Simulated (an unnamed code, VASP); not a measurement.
## TaTe: VASP beside the unnamed code

One calculation is typed for both programs; each brings its own data sets. How far apart do they land? The cell is generated by rule, not measured, and may not be a known phase. Of the first pair: The cell is taken from a series of runs on this material, whose earlier steps may have relaxed, scaled, displaced or heated it; both programs get it as it stands.

Calculated with the unnamed code; plane waves, with VASP 6.6.1 beside it; PBEsol.

## Step 1: The starting structure

Symmetry: Fm-3m, No. 225, cubic system. Conventional cell: a = 5.621 Å, b = 5.621 Å, c = 5.621 Å, α = 90.00°, β = 90.00°, γ = 90.00°. Nearest to Ta lie 6 Te at 2.81 Å. Nearest to Te lie 6 Ta at 2.81 Å. Farther neighbours and most contacts between anions are not listed.

Coordinates:

```
Ta Te
1.0
    -2.81034    0.00000    2.81034
     0.00000    2.81034    2.81034
    -2.81034    2.81034    0.00000
Ta Te
1 1
Direct
  0.00000 0.00000 0.00000
  0.50000 0.50000 0.50000
```

## Step 2: VASP: relaxation of cell and atoms, PBEsol, pair 1

The relaxed volume is the usual yardstick between codes: in a stiff, nearly cubic crystal its relative difference is about their pressure difference at one cell divided by the bulk modulus.

Lines of VASP's logs that name or quote its potential files are left out.

INCAR

```
SYSTEM = TaTe
PREC = Accurate
ENCUT = 500
EDIFF = 1E-07
NELM = 120
ISMEAR = 0
SIGMA = 0.1
LREAL = .FALSE.
ALGO = Normal
GGA = PS
NBANDS = 14
LASPH = .TRUE.
LORBIT = 11
LWAVE = .FALSE.
LCHARG = .FALSE.
ISIF = 3
IBRION = 2
NSW = 80
EDIFFG = -0.005
GGA_COMPAT = .FALSE.
NELMIN = 4
```

POSCAR

```
TaTe
1.0
   -2.8103380000      0.0000000000      2.8103380000
    0.0000000000      2.8103380000      2.8103380000
   -2.8103380000      2.8103380000      0.0000000000
Ta Te
1 1
Direct
    0.0000000000      0.0000000000      0.0000000000
    0.5000000000      0.5000000000      0.5000000000
```

KPOINTS

```
Automatic mesh
0
Gamma
12 12 12
0 0 0
```

PAW data sets: Ta_pv and Te (PBE family, release 64).

Started as:

```sh
$ mpirun -np 1 vasp_std
```

Numbers of over 12 decimals in the logs are rounded to 6 here.

The program printed:

```text
[banner, memory and clock lines left out]
running    1 mpi-ranks, on    1 nodes
 distrk:  each k-point on    1 cores,    1 groups
 distr:  one band on    1 cores,    1 groups

 POSCAR found type information on POSCAR TaTe
 POSCAR found :  2 types and       2 ions
|                                                                             |
|               ----> ADVICE to this user running VASP <----                  |
|                                                                             |
|     You enforced a specific xc type in the INCAR file but a different       |
|     [... a line on the potential file left out ...]
|     I HOPE YOU KNOW WHAT YOU ARE DOING!                                     |
|                                                                             |

 LDA part: xc-table for (Slater+PW92), standard interpolation
 POSCAR, INCAR and KPOINTS ok, starting setup
 FFT: planning ... GRIDC
 FFT: planning ... GRID_SOFT
 FFT: planning ... GRID
 WAVECAR not read
 entering main loop
       N       E                     dE             d eps       ncg     rms          rms(c)
DAV:   1     0.959845593816E+02    0.95985E+02   -0.80783E+03  2016   0.104E+03
DAV:   2    -0.119564291176E+02   -0.10794E+03   -0.10371E+03  2574   0.264E+02
DAV:   3    -0.150134240637E+02   -0.30570E+01   -0.30057E+01  2466   0.411E+01
DAV:   4    -0.150465793403E+02   -0.33155E-01   -0.33128E-01  2452   0.474E+00
DAV:   5    -0.150472474435E+02   -0.66810E-03   -0.66808E-03  2586   0.643E-01    0.117E+01
DAV:   6    -0.145914945068E+02    0.45575E+00   -0.11901E+00  2328   0.800E+00    0.546E+00
DAV:   7    -0.145673130140E+02    0.24181E-01   -0.69483E-02  2574   0.187E+00    0.225E+00
DAV:   8    -0.145621439264E+02    0.51691E-02   -0.83097E-03  2256   0.474E-01    0.173E-01
DAV:   9    -0.145620747798E+02    0.69147E-04   -0.42692E-04  2586   0.132E-01    0.978E-02
DAV:  10    -0.145620674434E+02    0.73364E-05   -0.98212E-05  2400   0.770E-02    0.157E-02
DAV:  11    -0.145620653022E+02    0.21412E-05   -0.30684E-06  2604   0.139E-02    0.104E-02
DAV:  12    -0.145620648243E+02    0.47785E-06   -0.17649E-07  2388   0.372E-03    0.904E-04
DAV:  13    -0.145620649116E+02   -0.87217E-07   -0.83393E-09  1566   0.974E-04
   1 F= -.14562065E+02 E0= -.14553075E+02  d E =-.145621E+02
 curvature:   0.00 expect dE= 0.000E+00 dE for cont linesearch  0.000E+00
 trial: gam= 0.00000 g(F)=  0.150E-61 g(S)=  0.365E-03 ort = 0.000E+00 (trialstep = 0.100E+01)
 search vector abs. value=  0.365E-03
 bond charge predicted
       N       E                     dE             d eps       ncg     rms          rms(c)
DAV:   1    -0.145643305047E+02   -0.22657E-02   -0.61829E-02  2160   0.255E+00    0.358E-01
DAV:   2    -0.145623455546E+02    0.19850E-02   -0.39106E-03  2226   0.543E-01    0.113E-01
DAV:   3    -0.145620226760E+02    0.32288E-03   -0.55879E-04  2412   0.190E-01    0.328E-02
DAV:   4    -0.145619922665E+02    0.30409E-04   -0.10022E-04  2352   0.748E-02    0.225E-02
DAV:   5    -0.145619934743E+02   -0.12078E-05   -0.38547E-06  2498   0.161E-02    0.126E-02
DAV:   6    -0.145619935614E+02   -0.87163E-07   -0.11242E-06  2460   0.794E-03    0.135E-03
DAV:   7    -0.145619936583E+02   -0.96871E-07   -0.38735E-08  1374   0.162E-03
   2 F= -.14561994E+02 E0= -.14552903E+02  d E =0.712533E-04
 trial-energy change:    0.000071  1 .order    0.000063   -0.000365    0.000491
 step:   0.4124(harm=  0.4262)  dis= 0.00000  next Energy=   -14.562140 (dE=-0.746E-04)
 bond charge predicted
       N       E                     dE             d eps       ncg     rms          rms(c)
DAV:   1    -0.145629396655E+02   -0.94610E-03   -0.21279E-02  2136   0.149E+00    0.211E-01
DAV:   2    -0.145622569974E+02    0.68267E-03   -0.13359E-03  2214   0.319E-01    0.666E-02
DAV:   3    -0.145621464118E+02    0.11059E-03   -0.19402E-04  2394   0.112E-01    0.193E-02
DAV:   4    -0.145621378265E+02    0.85854E-05   -0.34115E-05  2342   0.436E-02    0.132E-02
DAV:   5    -0.145621390872E+02   -0.12607E-05   -0.13462E-06  2494   0.956E-03    0.719E-03
DAV:   6    -0.145621396748E+02   -0.58766E-06   -0.36559E-07  2460   0.448E-03    0.767E-04
DAV:   7    -0.145621396041E+02    0.70738E-07   -0.13053E-08  1170   0.933E-04
   3 F= -.14562140E+02 E0= -.14553108E+02  d E =-.746925E-04
 curvature:  -0.21 expect dE=-0.251E-07 dE for cont linesearch -0.251E-07
 trial: gam=-0.01766 g(F)=  0.620E-60 g(S)=  0.118E-06 ort = 0.656E-05 (trialstep = 0.882E+00)
 search vector abs. value=  0.138E-09
 reached required accuracy - stopping structural energy minimisation
```

Hardware: 1 MPI rank of Intel Xeon at 2.60GHz (Ice Lake), shared host.

OUTCAR, selected parts (step 2):

```text
ion  position               nearest neighbor table
   1  0.000  0.000  0.000-   2 2.81   2 2.81   2 2.81   2 2.81   2 2.81   2 2.81
   2  0.500  0.500  0.500-   1 2.81   1 2.81   1 2.81   1 2.81   1 2.81   1 2.81

  LATTYP: Found a face centered cubic cell.
 ALAT       =     5.6206760000

 Subroutine GETGRP returns: Found 48 space group operations
 (whereof 48 operations were pure point group operations)

The static configuration has the point symmetry O_h .

 Found     72 irreducible k-points:

   k-points           NKPTS =     72   k-points in BZ     NKDIM =     72   number of bands    NBANDS=     14

   dimension x,y,z NGX =    30 NGY =   30 NGZ =   30
   dimension x,y,z NGXF=    60 NGYF=   60 NGZF=   60

   ENCUT  =  500.0 eV  36.75 Ry    6.06 a.u.   7.25  7.25  7.25*2*pi/ulx,y,z

   NELECT =      17.0000    total number of electrons

 k-points in reciprocal lattice and weights: Automatic mesh
   0.00000000  0.00000000  0.00000000       0.001
   0.08333333  0.00000000  0.00000000       0.005
   0.16666667  0.00000000  0.00000000       0.005
   0.25000000  0.00000000  0.00000000       0.005
   0.33333333  0.00000000  0.00000000       0.005
   0.41666667  0.00000000  0.00000000       0.005
   0.50000000  0.00000000  0.00000000       0.002
   0.08333333  0.08333333  0.00000000       0.003
   0.16666667  0.08333333  0.00000000       0.014
[...]
-0.33333333  0.50000000  0.16666667       0.007
  -0.25000000  0.50000000  0.25000000       0.003

 average (electrostatic) potential at core
       1 -34.8197       2 -86.8837

 E-fermi :   8.5980

 k-point     1 :       0.0000    0.0000    0.0000
  band No.  band energies     occupation
    ...
      8       7.0367      2.00000
      9       7.0367      2.00000
     10       7.0367      2.00000
     11       7.5543      2.00000
     12       7.5543      2.00000
     13      10.8867      0.00000
     14      14.5068      0.00000

 k-point     2 :       0.0833    0.0000    0.0000
  band No.  band energies     occupation
    ...
      8       7.1950      2.00000
      9       7.1950      2.00000
     10       7.5486      2.00000
     11       8.4013      1.99459
     12       8.4013      1.99459
     13      11.4889      0.00000
     14      14.7314      0.00000

 k-point     3 :       0.1667    0.0000    0.0000
  band No.  band energies     occupation
    ...
      6       5.2310      2.00000
      7       5.2310      2.00000
      8       7.4541      2.00000
      9       7.4541      2.00000
     10       7.7861      2.00000
     11       9.6393      0.00000
     12       9.6393      0.00000
     13      12.7342      0.00000
     14      15.0971      0.00000

  Total        0.0012763      0.0012763      0.0012763      0.0000000      0.0000000      0.0000000
  in kB        0.0459664      0.0459664      0.0459664      0.0000000      0.0000000      0.0000000
  external PRESSURE =       0.0459664 kB  Pullay stress =       0.0000000 kB

  energy-cutoff  :      500.00
  volume of cell :       44.49
      direct lattice vectors                 reciprocal lattice vectors
    -2.812322736 -0.000000000  2.812322736    -0.177788983 -0.177788983  0.177788983
    -0.000000000  2.812322736  2.812322736     0.177788983  0.177788983  0.177788983
    -2.812322736  2.812322736  0.000000000    -0.177788983  0.177788983 -0.177788983

 POSITION                                       TOTAL-FORCE (eV/Angst)
 -----------------------------------------------------------------------------------
     -0.00000      0.00000      0.00000         0.000000      0.000000      0.000000
     -2.81232      2.81232      2.81232        -0.000000     -0.000000     -0.000000
 -----------------------------------------------------------------------------------
    total drift:                               -0.000000     -0.000000      0.000000

  FREE ENERGIE OF THE ION-ELECTRON SYSTEM (eV)
  ---------------------------------------------------
  free  energy   TOTEN  =       -14.5621396041 eV

  energy  without entropy=      -14.5440755341  energy(sigma->0) =      -14.55310757

 reached required accuracy - stopping structural energy minimisation

 total charge
# of ion       s       p       d       tot
------------------------------------------
    1        0.288   6.072   2.454   8.813
    2        1.327   2.055   0.139   3.521
--------------------------------------------------
tot          1.614   8.127   2.593  12.334

[... 3 further parts left out ...]
```

CONTCAR:

```
TaTe
   1.00000000000000
    -2.8123227358916787   -0.0000000000000000    2.8123227358916787
    -0.0000000000000000    2.8123227358916787    2.8123227358916787
    -2.8123227358916787    2.8123227358916787    0.0000000000000000
  Ta              Te
     1     1
Direct
     0.0000000000000000    0.0000000000000000    0.0000000000000000
     0.5000000000000000    0.5000000000000000    0.5000000000000000
```

## Step 3: unnamed code: relaxation of cell and atoms, PBEsol, pair 1

The unnamed code runs on its default PAW (the set named soft_2) files.

The same cell, functional, mesh and smearing now go to the unnamed code, which takes its cutoff from its data sets.

input.yaml

```yaml
crystal:
  lattice:
    - [-2.8103384413, 0.0, 2.8103384413]
    - [0.0, 2.8103384413, 2.8103384413]
    - [-2.8103384413, 2.8103384413, 0.0]
  atoms:
    - { symbol: Ta, position: [0.0, 0.0, 0.0] }
    - { symbol: Te, position: [0.5, 0.5, 0.5] }
kpoints:
  mp_grid: { grid: [12, 12, 12] }
hamiltonian:
  xc: pbesol
scf:
  occupations: { method: gaussian, width: 0.1 }
output:
  forces: true
  stress: true
  eigenvalues: true
relax:
  adjacent_minimum: "off"
  f_tol: 0.005
  max_steps: 80
  cell: { stress_tol: 0.05 }
```

Started as:

```sh
$ dft run input.yaml --threads 2 --pin off --max-ram 5120MiB --backend cpu --events-out ev --progress --plain --runs-dir out
```

The program printed:

```text
Engine: dft, x86_64-unknown-linux-gnu
Pseudopotentials: kind: paw
Pseudopotential: Ta, paw, valence charge 13, recommended cutoff 420 eV (normal), Ta.paw
Pseudopotential: Te, paw, valence charge 16, recommended cutoff 420 eV (normal), Te.paw
Functional definition: PBEsol
  exchange = pbesol_x
  correlation = pbesol_c
Crystal: 2 atoms, lattice volume = 44.392 Å³
Basis set: ecut = 420 eV, 893 PW (Γ), exchange–correlation on 54×54×54 points (8 copies of the dense FFT grid, shifted against one another)
Bands: 19, of which v1, the nominal top of the filled ones, is band 15 counted from 1 (14 counted from 0)
Symmetry: 48 space group operations
Space group: Fm-3m (ITA 225), of the structure as read, at distance tolerance 3.5e-5 Å
k-points: 72 of 1728
Non-local potential: Ta, projectors of the file, l = 0: 3, l = 1: 2, l = 2: 2, l = 3: 1
Non-local potential: Te, projectors of the file, l = 0: 2, l = 1: 2, l = 2: 2, l = 3: 2
PAW form: soft (Blöchl's): semilocal exchange-correlation on the pseudo side does not see the compensation charge
PAW frozen core: Ta, regenerated for the run's functional, and the local potential with it (the file was generated under x = pbe(κ = 0.804, μ = 0.219515), c = pbe(β = 0.066725))
PAW frozen core: Te, regenerated for the run's functional, and the local potential with it (the file was generated under x = pbe(κ = 0.804, μ = 0.219515), c = pbe(β = 0.066725))
PAW one-centre angular grid: Ta, 590 points (default); XC on 64 Gauss nodes
PAW one-centre angular grid: Te, 590 points (default); XC on 64 Gauss nodes
Initial density: superposition of atomic densities (neutral atoms: chi_scale 0, normalization atom), corrected by the library's trained network
Initial wavefunctions: pseudopotential atomic-orbital guess
Functional: x = pbesol(κ = 0.804, μ = 0.123457), c = pbesol(β = 0.046)
SCF iter   1: F=—  HF=-16706.501156 eV  |F-HF|=—  |Δ(HF+E_count)|=         —  Δρ=2.47e-3  dr2=1.29e-3  ethr=1.77e-3  ⟨swp⟩=5.6  Hψ=6810  notcnv=0
preconditioner: auto → Kerker (q_TF=auto, 2.541 Å⁻¹)  [metal: Δε(μ)=0.021 eV  Ē_g=7.499 eV  σ=0.100 eV  W_gap=0.12  n_scr=14 (ndim 8)  ℏωp=18.5 eV  f_vac=0.000  D(μ)=3.58/eV (n_scr^D=50)]
SCF iter   2: F=—  HF=-16706.500538 eV  |F-HF|=—  |Δ(HF+E_count)|=   6.18e-4  Δρ=1.48e-3  dr2=4.45e-4  ethr=4.46e-6  ⟨swp⟩=2.5  Hψ=2794  notcnv=0
SCF iter   3: F=—  HF=-16706.500623 eV  |F-HF|=—  |Δ(HF+E_count)|=   8.55e-5  Δρ=2.29e-4  dr2=2.02e-5  ethr=1.53e-6  ⟨swp⟩=2.0  Hψ=2245  notcnv=0
SCF iter   4: F=—  HF=-16706.500621 eV  |F-HF|=—  |Δ(HF+E_count)|=   1.91e-6  Δρ=1.24e-4  dr2=4.52e-6  ethr=6.97e-8  ⟨swp⟩=2.0  Hψ=2362  notcnv=0
SCF iter   5: F=—  HF=-16706.500619 eV  |F-HF|=—  |Δ(HF+E_count)|=   2.72e-6  Δρ=2.63e-5  dr2=2.40e-7  ethr=1.56e-8  ⟨swp⟩=2.0  Hψ=2261  notcnv=0
SCF iter   6: F=-16706.500619 eV  HF=-16706.500619 eV  |F-HF|=1.72e-8  |Δ(HF+E_count)|=   1.87e-8  Δρ=8.54e-6  dr2=2.90e-8  ethr=3.45e-10  ⟨swp⟩=5.9  Hψ=5605  notcnv=0
SCF 1 converged in 6 iterations: F = -16706.500619 eV  dr2 = 2.90e-8
  greatest PAW one-centre occupation: 1.000 electrons in one spin orbital (limit 2), on the Ta atom at site 0 (counted from 0), in its partial waves of l = 0
relax step   1: F+E_penalty+E_count = -16706.50061860 eV  Δ(F+E_penalty+E_count) = +0.000e0 eV  max|allowed force component| = 1.979e-29 eV/Å  Δτ_max = 0.0000 Å  P = +0.028 GPa  Ω = 44.392 Å³  (6 SCF iters, dr2 threshold 1.00e-7 eV, accepted)
Initial density: handed on by an earlier stage of this run
Initial wavefunctions: pseudopotential atomic-orbital guess (no wavefunctions were taken with the density)
iter 1 solved again at ethr=5.38e-8 eV; its pass at ethr=3.10e-3 eV (dr2=1.56e-5 eV) is discarded
SCF iter   1: F=—  HF=-16706.500617 eV  |F-HF|=—  |Δ(HF+E_count)|=         —  Δρ=8.76e-6  dr2=2.99e-8  ethr=5.38e-8  ⟨swp⟩=3.2  Hψ=10432  notcnv=0
preconditioner: auto → Kerker (q_TF=auto, 2.541 Å⁻¹)  [metal: Δε(μ)=0.020 eV  Ē_g=7.503 eV  σ=0.100 eV  W_gap=0.11  n_scr=14 (ndim 8)  ℏωp=18.5 eV  f_vac=0.000  D(μ)=3.58/eV (n_scr^D=50)]
SCF iter   2: F=—  HF=-16706.500619 eV  |F-HF|=—  |Δ(HF+E_count)|=   2.04e-6  Δρ=4.98e-6  dr2=1.13e-8  ethr=1.03e-10  ⟨swp⟩=2.5  Hψ=2451  notcnv=0
SCF iter   3: F=—  HF=-16706.500619 eV  |F-HF|=—  |Δ(HF+E_count)|=  4.22e-10  Δρ=2.38e-6  dr2=2.99e-9  ethr=3.90e-11  ⟨swp⟩=1.0  Hψ=1368  notcnv=0
SCF iter   4: F=—  HF=-16706.500619 eV  |F-HF|=—  |Δ(HF+E_count)|=  2.73e-10  Δρ=3.03e-7  dr2=2.49e-11  ethr=1.03e-11  ⟨swp⟩=2.2  Hψ=1626  notcnv=0
SCF iter   5: F=-16706.500619 eV  HF=-16706.500619 eV  |F-HF|=7.28e-12  |Δ(HF+E_count)|=  1.09e-11  Δρ=2.72e-8  dr2=2.60e-13  ethr=1.00e-12  ⟨swp⟩=7.0  Hψ=6852  notcnv=0
SCF 2 converged in 5 iterations: F = -16706.500619 eV  dr2 = 2.60e-13
relax step   2: F+E_penalty+E_count = -16706.50061861 eV  Δ(F+E_penalty+E_count) = -9.211e-9 eV  max|allowed force component| = 1.044e-29 eV/Å  Δτ_max = 0.0000 Å  P = +0.028 GPa  Ω = 44.392 Å³  stress off target by 2.81e-2 GPa  SCF on the basis re-selected at this cell (its energy is not comparable with the rows above)  (5 SCF iters)
basis re-selected at this cell: Δ(F+E_penalty+E_count) = -9.211e-9 eV, ΔP = +0.000 GPa vs the last step (what re-selecting the basis moved, of the pressure what is left beyond the Pulay correction that the steps carried, after the strain that the cell walked since its last selection, with what the two solves' SCF thresholds leave and, on support functions, any second-order correction that the steps lacked; it is no m [...]
SCF converged after 5 iterations
Free energy (F): -16706.500619 eV
Harris-Foulkes:  -16706.500619 eV  (|F-HF|=7.28e-12)
Internal energy: -16706.482700 eV  (E = F + TS)
E sigma→0 (E₀):  -16706.491659 eV
Entropy (-TS):   -0.017919 eV (-8.959 meV/atom)
Fermi energy:    16.113437 eV
--- Per-component energies (eV) ---
  E_band       = -323.359812
  E_kinetic    = 550.459667
  E_local      = -1605.635510  (includes V_loc(G=0)·N_el)
  E_nonlocal   = -289.381855
  E_hartree    = 913.679758
  E_xc         = -340.735505
  E_vxc        = -308.675018  (∫ρ·V_xc dr)
  E_paw        = -12858.742798  (= ΣΔE_a)
  E_vpaw       = -497.486534  (= ΣTr[D̂ρ^β])
  E_aug_tail   = -0.000051  (compensation charges beyond the density's cutoff)
  E_ewald      = -3076.714866
  E_core_change = 0.588462  (= ΣΔE_core)
  E_smearing   = -0.017919  (= −TS)
  E_closure    = -0.000000  (closes the sum)
  Σ components = -16706.500619   (vs F -16706.500619, Δ=0.00e0)
--- Forces (eV/Å), atoms counted from 1 ---
  atom   1  Ta    -0.00000000    -0.00000000    -0.00000000
  atom   2  Te    -0.00000000     0.00000000    -0.00000000
  max |Σ_I F_I| component: 2.23e-29 eV/Å
--- Stress (GPa, compression-positive) ---
        0.028058       0.000000       0.000000
        0.000000       0.028058       0.000000
        0.000000       0.000000       0.028058
  P = ⅓ Tr σ = 0.0281 GPa (0.281 kbar)
--- Band table (eV; the first three rows and the last of 72) ---
  k-point 0: bands = [... 11 lower, 14.3561, 14.3561, 14.5453, 14.5453, 14.5453, 15.0646, 15.0646, 18.3960]
  k-point 1: bands = [... 11 lower, 13.5791, 13.5791, 14.7036, 14.7036, 15.0531, 15.9063, 15.9063, 18.9965]
  k-point 2: bands = [... 11 lower, 12.7285, 12.7285, 14.9639, 14.9639, 15.2929, 17.1460, 17.1460, 20.2410]
  k-point 71: bands = [... 11 lower, 10.4961, 10.4961, 15.9114, 16.0219, 16.0219, 17.2669, 17.8678, 22.6780]
--- Relaxed structure (1 steps of the walk, 1 accepted, 1 SCFs on fresh bases) ---
  F+E_penalty+E_count = -16706.50061861 eV   max|allowed force component| = 1.044e-29 eV/Å   (the final SCF, on the basis selected at the relaxed cell)
  cell:  # Å, volume = 44.3921 Å³
    - [-2.8103384413, 0.0, 2.8103384413]
    - [0.0, 2.8103384413, 2.8103384413]
    - [-2.8103384413, 2.8103384413, 0.0]
  atoms:
    - { symbol: Ta, position: [0.0, 0.0, 0.0] }
    - { symbol: Te, position: [0.5, 0.5, 0.5] }
```

Wall time 2.7 s (2 threads of Intel Xeon Platinum 8488C (Sapphire Rapids), shared host); peak memory 0.44 GiB.

## Step 4: Comparison

Known differences besides the potentials themselves: the data sets hold 29 valence electrons in the unnamed code (on its default PAW (the set named soft_2) files) and 17 in VASP; the cutoff is 420 eV in the unnamed code and 500 eV in VASP; the unnamed code makes its cores anew for this functional, VASP keeps those of its PBE data sets; the unnamed code adds a Pulay correction to the stress that steers its cell, VASP none. Total energies have different zeros and are not compared.

Both answers:

| quantity | unnamed code | VASP | difference |
| --- | --- | --- | --- |
| volume (Å³) | 44.39 | 44.49 | -0.21 % |
| edge a after relaxation, in the typed setting (Å) | 3.974 | 3.977 | -0.07 % |

[end of part 1 of 2]

[Lines on the potential files, build, host, timing and source positions are cut from VASP's logs without a mark.]

[Logs are printed without paths, hosts, clocks, repeated set-up lines and the standing remarks that a program may print on its own settings, such as how far it seeks lower states.]

[Hosts, paths, dates, database ids (printed as entryN), source tags and the programs' standing remarks are cut or masked in the printed files.]

[VASP runs that did not converge can be left out without a line of their own.]
